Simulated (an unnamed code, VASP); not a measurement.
# NaTaTe3 in two plane-wave programs

Aim: how closely do two programs agree when they are given the same cell, functional and k mesh? The cell is invented: As first built, before any earlier steps moved the atoms or strained the cell (in the runner's words): Te for O in the NaTaO3 structure of space group Pm-3m. It may not be a known or stable phase. The two relaxations start from unlike cells of this crystal (the structure described is the unnamed code's start), so only their ends are compared.

Program: the unnamed code. Level of theory: plane waves, with VASP 6.6.1 beside it; PBE. Results are calculated unless marked as measured.

## Step 1: Set-up

Symmetry: Pm-3m, No. 221, cubic system. The conventional cell has a = 4.699 Å, b = 4.699 Å, c = 4.699 Å, α = 90.00°, β = 90.00°, γ = 90.00°. Nearest to Na lie 12 Te at 3.32 Å. Nearest to Ta lie 6 Te at 2.35 Å. Te has 2 Ta at 2.35 Å and 4 Na at 3.32 Å nearest. It derives from NaTaO3. As first built, before any earlier steps moved the atoms or strained the cell (in the runner's words): Te for O in the NaTaO3 structure of space group Pm-3m. Farther neighbours and most contacts between anions are not listed.

## Step 2: unnamed code: relaxation of cell and atoms, PBE

The unnamed code runs on its default PAW (the set named soft_2) files.

The relaxed volume is the usual yardstick between codes: in a stiff, nearly cubic crystal its relative difference is about their pressure difference at one cell divided by the bulk modulus.

The input, input.yaml:

```yaml
crystal:
  lattice:
    - [4.6991411538, 0.0, 0.0]
    - [0.0, 4.6991411538, 0.0]
    - [0.0, 0.0, 4.6991411538]
  atoms:
    - { symbol: Na, position: [0.0, 0.0, 0.0] }
    - { symbol: Ta, position: [0.5, 0.5, 0.5] }
    - { symbol: Te, position: [0.5, 0.0, 0.5] }
    - { symbol: Te, position: [0.0, 0.5, 0.5] }
    - { symbol: Te, position: [0.5, 0.5, 0.0] }
kpoints:
  mp_grid: { grid: [6, 6, 6] }
scf:
  occupations: { method: gaussian, width: 0.03 }
hamiltonian:
  xc: pbe
output:
  forces: true
  stress: true
relax:
  f_tol: 0.02
  max_steps: 60
  cell: {}
```

Launch:

```sh
> dft run input.yaml --threads 2 --pin off --max-ram 4096MiB --backend cpu --events-out ev --progress --plain --runs-dir out
```

Numbers of over 12 decimals in the logs are rounded to 6 here.

The log of the run:

```text
Engine: dft, aarch64-unknown-linux-gnu
Pseudopotentials: kind: paw
Pseudopotential: Na, paw, valence charge 9, recommended cutoff 420 eV (normal), Na.paw
Pseudopotential: Ta, paw, valence charge 13, recommended cutoff 420 eV (normal), Ta.paw
Pseudopotential: Te, paw, valence charge 16, recommended cutoff 420 eV (normal), Te.paw
Functional definition: PBE
  parameter kappa = 0.804
  parameter beta = 0.066725
  exchange = pbe_x(kappa = kappa, mu = beta*pi^2/3)
  correlation = pbe_c(beta = beta)
Crystal: 5 atoms, lattice volume = 103.766 Å³
Basis set: ecut = 420 eV, 2007 PW (Γ), exchange–correlation on 64×64×64 points (8 copies of the dense FFT grid, shifted against one another)
Bands: 42, of which v1, the nominal top of the filled ones, is band 35 counted from 1 (34 counted from 0)
Symmetry: 48 space group operations
Space group: Pm-3m (ITA 221), of the structure as read, at distance tolerance 4.7e-5 Å
k-points: 20 of 216
Non-local potential: Na, projectors of the file, l = 0: 3, l = 1: 2, l = 2: 1
Non-local potential: Ta, projectors of the file, l = 0: 3, l = 1: 2, l = 2: 2, l = 3: 1
Non-local potential: Te, projectors of the file, l = 0: 2, l = 1: 2, l = 2: 2, l = 3: 2
PAW form: soft (Blöchl's): semilocal exchange-correlation on the pseudo side does not see the compensation charge
PAW one-centre angular grid: Na, 110 points (default); XC on 64 Gauss nodes
PAW one-centre angular grid: Ta, 590 points (default); XC on 64 Gauss nodes
PAW one-centre angular grid: Te, 590 points (default); XC on 64 Gauss nodes
Initial density: superposition of atomic densities (neutral atoms: chi_scale 0, normalization atom), corrected by the library's trained network
Initial wavefunctions: pseudopotential atomic-orbital guess
Functional: x = pbe(κ = 0.804, μ = 0.219515), c = pbe(β = 0.066725)
SCF iter   1: F=—  HF=-32350.757144 eV  |F-HF|=—  |Δ(HF+E_count)|=         —  Δρ=6.46e-3  dr2=8.93e-2  ethr=1.77e-3  ⟨swp⟩=7.9  Hψ=3630  notcnv=0
preconditioner: auto → Resta (q_TF=auto, 2.555 Å⁻¹)  ε∞=4.9  [insulator: Δε(μ)=0.048 eV  Ē_g=9.034 eV  σ=0.030 eV  W_gap=0.64  n_scr=26 (ndim 8)  ℏωp=17.9 eV  f_vac=0.000  D(μ)=3.86/eV (n_scr^D=26)  ε∞_Penn≈4.9]
SCF iter   2: F=—  HF=-32350.745204 eV  |F-HF|=—  |Δ(HF+E_count)|=   1.19e-2  Δρ=3.80e-3  dr2=3.44e-2  ethr=1.28e-4  ⟨swp⟩=2.0  Hψ=1245  notcnv=0  defer=40
SCF iter   3: F=—  HF=-32350.736618 eV  |F-HF|=—  |Δ(HF+E_count)|=   8.59e-3  Δρ=8.06e-4  dr2=1.59e-3  ethr=4.91e-5  ⟨swp⟩=2.2  Hψ=1140  notcnv=0  defer=40
SCF iter   4: F=—  HF=-32350.736327 eV  |F-HF|=—  |Δ(HF+E_count)|=   2.91e-4  Δρ=2.95e-4  dr2=1.03e-4  ethr=2.27e-6  ⟨swp⟩=2.0  Hψ=1086  notcnv=0  defer=40
SCF iter   5: F=—  HF=-32350.736335 eV  |F-HF|=—  |Δ(HF+E_count)|=   8.56e-6  Δρ=7.17e-5  dr2=1.09e-5  ethr=1.47e-7  ⟨swp⟩=2.0  Hψ=1058  notcnv=0  defer=40
SCF iter   6: F=—  HF=-32350.736231 eV  |F-HF|=—  |Δ(HF+E_count)|=   1.05e-4  Δρ=1.82e-5  dr2=4.08e-7  ethr=1.55e-8  ⟨swp⟩=2.0  Hψ=1464  notcnv=0  defer=40
SCF iter   7: F=-32350.736231 eV  HF=-32350.736231 eV  |F-HF|=2.64e-8  |Δ(HF+E_count)|=   6.07e-8  Δρ=6.69e-6  dr2=4.95e-8  ethr=1.43e-10  ⟨swp⟩=5.0  Hψ=2774  notcnv=0
SCF 1 converged in 7 iterations: F = -32350.736231 eV  dr2 = 4.95e-8
  greatest PAW one-centre occupation: 1.000 electrons in one spin orbital (limit 2), on the Ta atom at site 1 (counted from 0), in its partial waves of l = 0
relax step   1: F+E_penalty+E_count = -32350.73623066 eV  Δ(F+E_penalty+E_count) = +0.000e0 eV  max|allowed force component| = 2.067e-29 eV/Å  Δτ_max = 0.0000 Å  P = +65.385 GPa  Ω = 103.766 Å³  (7 SCF iters, dr2 threshold 1.00e-7 eV, accepted)
[...]
relax step   7: F+E_penalty+E_count = -32359.27534692 eV  Δ(F+E_penalty+E_count) = -1.273e-1 eV  max|allowed force component| = 7.639e-30 eV/Å  Δτ_max = 0.0000 Å  P = +1.444 GPa  Ω = 162.411 Å³  stress off target by 1.44e0 GPa  SCF on the basis re-selected at this cell (its energy is not comparable with the rows above)  (8 SCF iters)
[...]
relax step   8: F+E_penalty+E_count = -32359.29332031 eV  Δ(F+E_penalty+E_count) = -1.797e-2 eV  max|allowed force component| = 9.525e-30 eV/Å  Δτ_max = 0.0000 Å  P = +0.355 GPa  Ω = 165.736 Å³  energy of the carried Pulay correction = -4.877e-4 eV  (6 SCF iters, dr2 threshold 5.00e-7 eV, accepted)
[...]
relax step   9: F+E_penalty+E_count = -32359.29443099 eV  Δ(F+E_penalty+E_count) = -1.111e-3 eV  max|allowed force component| = 2.282e-29 eV/Å  Δτ_max = 0.0000 Å  P = +0.015 GPa  Ω = 166.850 Å³  energy of the carried Pulay correction = -6.577e-4 eV  (5 SCF iters, dr2 threshold 3.15e-7 eV, accepted)
[...]
relax step  10: F+E_penalty+E_count = -32359.29507103 eV  Δ(F+E_penalty+E_count) = -6.400e-4 eV  max|allowed force component| = 2.298e-29 eV/Å  Δτ_max = 0.0000 Å  P = +0.013 GPa  Ω = 166.850 Å³  stress off target by 1.32e-2 GPa  SCF on the basis re-selected at this cell (its energy is not comparable with the rows above)  (7 SCF iters)
basis re-selected at this cell: Δ(F+E_penalty+E_count) = -6.400e-4 eV, ΔP = -0.002 GPa vs the last step (what re-selecting the basis moved, of the pressure what is left beyond the Pulay correction that the steps carried, after the strain that the cell walked since its last selection, with what the two solves' SCF thresholds leave and, on support functions, any second-order correction that the steps lacked; it is no m [...]
SCF converged after 7 iterations
Free energy (F): -32359.295071 eV
Harris-Foulkes:  -32359.295071 eV  (|F-HF|=4.73e-11)
Internal energy: -32359.294092 eV  (E = F + TS)
E sigma→0 (E₀):  -32359.294582 eV
Entropy (-TS):   -0.000979 eV (-0.196 meV/atom)
Fermi energy:    7.552622 eV
--- Per-component energies (eV) ---
  E_band       = -1300.287094
  E_kinetic    = 1026.344397
  E_local      = -6934.101346  (includes V_loc(G=0)·N_el)
  E_nonlocal   = -801.135631
  E_hartree    = 3633.913982
  E_xc         = -628.615796
  E_vxc        = -564.379210  (∫ρ·V_xc dr)
  E_paw        = -22647.863560  (= ΣΔE_a)
  E_vpaw       = -1294.842827  (= ΣTr[D̂ρ^β])
  E_aug_tail   = -0.000488  (compensation charges beyond the density's cutoff)
  E_ewald      = -6007.835652
  E_smearing   = -0.000979  (= −TS)
  E_closure    = 0.000000  (closes the sum)
  Σ components = -32359.295071   (vs F -32359.295071, Δ=0.00e0)
--- Forces (eV/Å), atoms counted from 1 ---
  atom   1  Na    -0.00000000     0.00000000     0.00000000
  atom   2  Ta    -0.00000000    -0.00000000     0.00000000
  atom   3  Te     0.00000000     0.00000000    -0.00000000
  atom   4  Te    -0.00000000     0.00000000     0.00000000
  atom   5  Te    -0.00000000    -0.00000000    -0.00000000
  max |Σ_I F_I| component: 1.74e-29 eV/Å
--- Stress (GPa, compression-positive) ---
        0.013214      -0.000000       0.000000
       -0.000000       0.013214       0.000000
        0.000000       0.000000       0.013214
  P = ⅓ Tr σ = 0.0132 GPa (0.132 kbar)
--- Relaxed structure (8 steps of the walk, 8 accepted, 2 SCFs on fresh bases) ---
  F+E_penalty+E_count = -32359.29507103 eV   max|allowed force component| = 2.298e-29 eV/Å   (the final SCF, on the basis selected at the relaxed cell)
  cell:  # Å, volume = 166.8502 Å³
    - [5.505231, 0, 0]
    - [0, 5.505231, 0]
    - [0, 0, 5.505231]
  atoms:
    - { symbol: Na, position: [0, 0, 0] }
    - { symbol: Ta, position: [0.500000, 0.5, 0.5] }
    - { symbol: Te, position: [0.500000, 0, 0.5] }
    - { symbol: Te, position: [0, 0.5, 0.5] }
    - { symbol: Te, position: [0.500000, 0.5, 0] }
```

It took 24 s on 2 threads of Arm Neoverse V2, shared host; peak memory 0.49 GiB.

## Step 3: VASP: relaxation of cell and atoms, PBE

Its own start cell and the same functional, mesh and smearing now go to VASP, with its own data sets.

Lines of VASP's logs that name or quote its potential files are left out.

The input, INCAR:

```
SYSTEM = NaTaTe3
PREC = Accurate
ENCUT = 500
EDIFF = 1E-07
NELM = 120
ISMEAR = 0
SIGMA = 0.03
LREAL = .FALSE.
ALGO = Normal
GGA = PE
NBANDS = 24
LASPH = .TRUE.
LORBIT = 11
LWAVE = .FALSE.
LCHARG = .FALSE.
ISIF = 3
IBRION = 2
NSW = 80
EDIFFG = -0.005
GGA_COMPAT = .FALSE.
NELMIN = 4
KPAR = 2
```

The input, POSCAR:

```
NaTaTe3
1.0
    5.5032575912      0.0000000000      0.0000000000
    0.0000000000      5.5032575912      0.0000000000
    0.0000000000      0.0000000000      5.5032575912
Na Ta Te
1 1 3
Direct
    0.0000000000      0.0000000000      0.0000000000
    0.5000001064      0.5000001064      0.5000001064
    0.5000001064      0.0000000000      0.5000001064
    0.0000000000      0.5000001064      0.5000001064
    0.5000001064      0.5000001064      0.0000000000
```

The input, KPOINTS:

```
Automatic mesh
0
Gamma
6 6 6
0 0 0
```

Potentials, in the order of the species: Na_pv, Ta_pv and Te (PBE family, release 64).

Launch:

```sh
> mpirun -np 2 vasp_std
```

The log of the run:

```text
[banner, memory and clock lines left out]
running    2 mpi-ranks, on    1 nodes
 distrk:  each k-point on    1 cores,    2 groups
 distr:  one band on    1 cores,    1 groups

 POSCAR found type information on POSCAR NaTaTe
 POSCAR found :  3 types and       5 ions
 LDA part: xc-table for (Slater+PW92), standard interpolation
 POSCAR, INCAR and KPOINTS ok, starting setup
 FFT: planning ... GRIDC
 FFT: planning ... GRID_SOFT
 FFT: planning ... GRID
 WAVECAR not read
 entering main loop
       N       E                     dE             d eps       ncg     rms          rms(c)
DAV:   1     0.238627382662E+03    0.23863E+03   -0.15958E+04  1072   0.126E+03
DAV:   2    -0.343451457924E+01   -0.24206E+03   -0.23509E+03  1048   0.288E+02
DAV:   3    -0.243711279540E+02   -0.20937E+02   -0.20025E+02  1272   0.805E+01
DAV:   4    -0.250322451330E+02   -0.66112E+00   -0.65956E+00  1264   0.147E+01
DAV:   5    -0.250473086968E+02   -0.15064E-01   -0.15061E-01  1344   0.221E+00    0.129E+01
DAV:   6    -0.237864399630E+02    0.12609E+01   -0.76904E+00  1064   0.130E+01    0.712E+00
DAV:   7    -0.234558381178E+02    0.33060E+00   -0.19495E+00  1112   0.696E+00    0.474E+00
DAV:   8    -0.233110785989E+02    0.14476E+00   -0.48011E-01  1032   0.398E+00    0.862E-01
DAV:   9    -0.233004360598E+02    0.10643E-01   -0.45097E-02  1168   0.111E+00    0.328E-01
DAV:  10    -0.233016600396E+02   -0.12240E-02   -0.20234E-02  1224   0.745E-01    0.267E-01
DAV:  11    -0.232994228096E+02    0.22372E-02   -0.87638E-03  1088   0.497E-01    0.899E-02
DAV:  12    -0.232994732344E+02   -0.50425E-04   -0.59560E-04  1128   0.121E-01    0.473E-02
DAV:  13    -0.232994111117E+02    0.62123E-04   -0.19090E-04  1128   0.650E-02    0.666E-03
DAV:  14    -0.232994113608E+02   -0.24909E-06   -0.18748E-05  1088   0.216E-02    0.536E-03
DAV:  15    -0.232994113195E+02    0.41259E-07   -0.58125E-07  1176   0.412E-03
   1 F= -.23299411E+02 E0= -.23298905E+02  d E =-.232994E+02
 curvature:   0.00 expect dE= 0.000E+00 dE for cont linesearch  0.000E+00
 trial: gam= 0.00000 g(F)=  0.000E+00 g(S)=  0.176E-03 ort = 0.000E+00 (trialstep = 0.100E+01)
 search vector abs. value=  0.176E-03
 bond charge predicted
       N       E                     dE             d eps       ncg     rms          rms(c)
DAV:   1    -0.233003204914E+02   -0.90913E-03   -0.22542E-02  1144   0.133E+00    0.200E-01
DAV:   2    -0.232997221548E+02    0.59834E-03   -0.19145E-03  1080   0.321E-01    0.869E-02
DAV:   3    -0.232995314188E+02    0.19074E-03   -0.49703E-04  1056   0.111E-01    0.507E-02
DAV:   4    -0.232994553644E+02    0.76054E-04   -0.20069E-04  1144   0.928E-02    0.208E-02
DAV:   5    -0.232994526435E+02    0.27209E-05   -0.83458E-06  1256   0.182E-02    0.179E-02
DAV:   6    -0.232994508805E+02    0.17630E-05   -0.17844E-06  1096   0.926E-03    0.257E-03
DAV:   7    -0.232994505121E+02    0.36839E-06   -0.58143E-07  1136   0.540E-03    0.752E-04
DAV:   8    -0.232994505811E+02   -0.68990E-07   -0.41565E-08   528   0.141E-03
   2 F= -.23299451E+02 E0= -.23298950E+02  d E =-.392616E-04
 trial-energy change:   -0.000039  1 .order   -0.000042   -0.000176    0.000091
 step:   0.6430(harm=  0.6588)  dis= 0.00000  next Energy=   -23.299467 (dE=-0.556E-04)
 bond charge predicted
       N       E                     dE             d eps       ncg     rms          rms(c)
DAV:   1    -0.232995750133E+02   -0.12450E-03   -0.28648E-03  1136   0.475E-01    0.718E-02
DAV:   2    -0.232994983490E+02    0.76664E-04   -0.23907E-04  1080   0.114E-01    0.310E-02
DAV:   3    -0.232994747852E+02    0.23564E-04   -0.62296E-05  1048   0.394E-02    0.182E-02
DAV:   4    -0.232994663463E+02    0.84389E-05   -0.25703E-05  1136   0.335E-02    0.741E-03
DAV:   5    -0.232994665841E+02   -0.23775E-06   -0.11038E-06  1136   0.660E-03    0.630E-03
DAV:   6    -0.232994669251E+02   -0.34103E-06   -0.21647E-07   864   0.336E-03    0.935E-04
DAV:   7    -0.232994669697E+02   -0.44574E-07   -0.69758E-08   576   0.198E-03
   3 F= -.23299467E+02 E0= -.23298964E+02  d E =-.556502E-04
 curvature:  -0.33 expect dE=-0.600E-07 dE for cont linesearch -0.600E-07
 trial: gam=-0.03120 g(F)=  0.617E-47 g(S)=  0.182E-06 ort = 0.566E-05 (trialstep = 0.929E+00)
 search vector abs. value=  0.290E-09
 reached required accuracy - stopping structural energy minimisation
```

Parts of OUTCAR (step 3):

```text
ion  position               nearest neighbor table
   1  0.000  0.000  0.000-
   2  0.500  0.500  0.500-   3 2.75   4 2.75   5 2.75   5 2.75   3 2.75   4 2.75
   3  0.500  0.000  0.500-   2 2.75   2 2.75
   4  0.000  0.500  0.500-   2 2.75   2 2.75
   5  0.500  0.500  0.000-   2 2.75   2 2.75

  LATTYP: Found a simple cubic cell.
 ALAT       =     5.5032575912

 Subroutine GETGRP returns: Found 48 space group operations
 (whereof 48 operations were pure point group operations)

The static configuration has the point symmetry O_h .

 Found     20 irreducible k-points:

   k-points           NKPTS =     20   k-points in BZ     NKDIM =     20   number of bands    NBANDS=     24

   dimension x,y,z NGX =    40 NGY =   40 NGZ =   40
   dimension x,y,z NGXF=    80 NGYF=   80 NGZF=   80

   ENCUT  =  500.0 eV  36.75 Ry    6.06 a.u.  10.03 10.03 10.03*2*pi/ulx,y,z

   NELECT =      36.0000    total number of electrons

 k-points in reciprocal lattice and weights: Automatic mesh
   0.00000000  0.00000000  0.00000000       0.005
   0.16666667  0.00000000  0.00000000       0.028
   0.33333333  0.00000000  0.00000000       0.028
   0.50000000  0.00000000  0.00000000       0.014
   0.16666667  0.16666667  0.00000000       0.056
   0.33333333  0.16666667  0.00000000       0.111
   0.50000000  0.16666667  0.00000000       0.056
   0.33333333  0.33333333  0.00000000       0.056
   0.50000000  0.33333333  0.00000000       0.056
[...]
0.50000000  0.50000000  0.33333333       0.028
   0.50000000  0.50000000  0.50000000       0.005

 average (electrostatic) potential at core
       1 -47.0828       2 -40.3101       3 -90.2091       4 -90.2091       5 -90.2091

 E-fermi :   4.1030

 k-point     1 :       0.0000    0.0000    0.0000
  band No.  band energies     occupation
    ...
     17       3.1199      2.00000
     18       3.1199      2.00000
     19       3.6734      2.00000
     20       3.6734      2.00000
     21       3.6734      2.00000
     22       4.6261      0.00000
     23       4.9109      0.00000
     24       4.9109      0.00000

 k-point     2 :       0.1667    0.0000    0.0000
  band No.  band energies     occupation
    ...
     15       2.7334      2.00000
     16       2.8242      2.00000
     17       3.1273      2.00000
     18       3.3899      2.00000
     19       3.3899      2.00000
     20       4.2289      0.00000
     21       4.2289      0.00000
     22       4.8747      0.00000
     23       4.9237      0.00000
     24       5.5891      0.00000

 k-point     3 :       0.3333    0.0000    0.0000
  band No.  band energies     occupation
    ...
     15       1.8153      2.00000
     16       2.5766      2.00000
     17       3.1424      2.00000
     18       3.4395      2.00000
     19       3.4395      2.00000
     20       4.9414      0.00000
     21       5.0196      0.00000
     22       5.0196      0.00000
     23       5.1109      0.00000
     24       6.5368      0.00000

  Total        0.0025104      0.0025104      0.0025104      0.0000000     -0.0000000      0.0000000
  in kB        0.0240972      0.0240972      0.0240972      0.0000000     -0.0000000      0.0000000
  external PRESSURE =       0.0240972 kB  Pullay stress =       0.0000000 kB

  energy-cutoff  :      500.00
  volume of cell :      166.91
      direct lattice vectors                 reciprocal lattice vectors
     5.505916540  0.000000000 -0.000000000     0.181622804 -0.000000000 -0.000000000
     0.000000000  5.505916540 -0.000000000    -0.000000000  0.181622804 -0.000000000
     0.000000000  0.000000000  5.505916540     0.000000000  0.000000000  0.181622804

 POSITION                                       TOTAL-FORCE (eV/Angst)
 -----------------------------------------------------------------------------------
      0.00000      0.00000      0.00000         0.000000      0.000000      0.000000
      2.75296      2.75296      2.75296        -0.000000     -0.000000      0.000000
      2.75296      0.00000      2.75296         0.000000     -0.000000      0.000000
      0.00000      2.75296      2.75296        -0.000000     -0.000000      0.000000
      2.75296      2.75296     -0.00000         0.000000      0.000000      0.000000
 -----------------------------------------------------------------------------------
    total drift:                               -0.000710     -0.000710     -0.000710

  FREE ENERGIE OF THE ION-ELECTRON SYSTEM (eV)
  ---------------------------------------------------
  free  energy   TOTEN  =       -23.2994669697 eV

  energy  without entropy=      -23.2984607898  energy(sigma->0) =      -23.29896388

 reached required accuracy - stopping structural energy minimisation

 total charge
# of ion       s       p       d       tot
------------------------------------------
    1        0.022   5.954   0.000   5.976
    2        0.284   6.131   2.255   8.670
    3        1.364   2.045   0.028   3.438
    4        1.364   2.045   0.028   3.438
    5        1.364   2.045   0.028   3.438
--------------------------------------------------
tot          4.399  18.222   2.340  24.961

[... 3 further parts left out ...]
```

The run keeps the 48 symmetry operations of its start, so it cannot find a distortion of lower symmetry.

## Step 4: Side by side

Known differences besides the potentials themselves: the data sets hold 70 valence electrons in the unnamed code (on its default PAW (the set named soft_2) files) and 36 in VASP; the cutoff is 420 eV in the unnamed code and 500 eV in VASP; the unnamed code adds a Pulay correction to the stress that steers its cell, VASP none. Total energies have different zeros and are not compared.

Compared:

```csv
quantity,unnamed code,VASP,difference
volume (Å³),166.85,166.91,-0.04 %
"edge a after relaxation, in the typed setting (Å)",5.505,5.506,-0.01 %
```

## Step 5: Results

| Item | Value |
| --- | --- |
| difference in volume (relaxation of cell and atoms, PBE) | -0.037 % |

**Reading.** The difference in volume is -0.037 % (relaxation of cell and atoms, PBE), within the 1.2 % picked in this series as the mark of a large difference, as far as the stopping tolerances let one tell. The data sets hold unlike numbers of valence electrons (70 in the unnamed code and 36 in VASP), so part of the differences may come from the potentials. Such differences can come from data sets, numerical settings and the points named under the comparisons, not from the functional's error against experiment.

[Lines on the potential files, build, host, timing and source positions are cut from VASP's logs without a mark.]

[Logs are printed without paths, hosts, clocks, repeated set-up lines and the standing remarks that a program may print on its own settings, such as how far it seeks lower states.]

[Hosts, paths, dates, database ids (printed as entryN), source tags and the programs' standing remarks are cut or masked in the printed files.]

[VASP runs that did not converge can be left out without a line of their own.]
